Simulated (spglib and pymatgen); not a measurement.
Space group P4/nmm, origin choice 1 (No. 129); a = b = 5.1812 Å, c = 9.9301 Å, α = β = γ = 90.00°

| atom | site | symmetry | x | y | z |
|---|---|---|---|---|---|
| Cs | 2c | 4mm | 0.0000 | 0.5000 | 0.3000 |
| Li | 2c | 4mm | 0.5000 | 0.0000 | 0.0825 |
| Br | 2c | 4mm | 0.5000 | 0.0000 | 0.3341 |
| Br | 2a | -4m2 | 0.0000 | 0.0000 | 0.0000 |

**Question.** Decompose the zone-centre vibrations into irreducible representations and say which are IR or Raman active.

**Answer.** Point group 4/mmm, 8 atoms in the primitive cell, 24 modes. Γ = 3A1g + B1g + 4Eg + 4A2u + 4Eu. Acoustic: A2u + Eu. IR active: 3A2u + 3Eu. Raman active: 3A1g + B1g + 4Eg. Silent: none. (Labels as in phonopy's character tables, standard setting.)

Coordinates from mp-23057 of the Materials Project (computed, not measured). By spglib and pymatgen, symprec 0.01 Å.
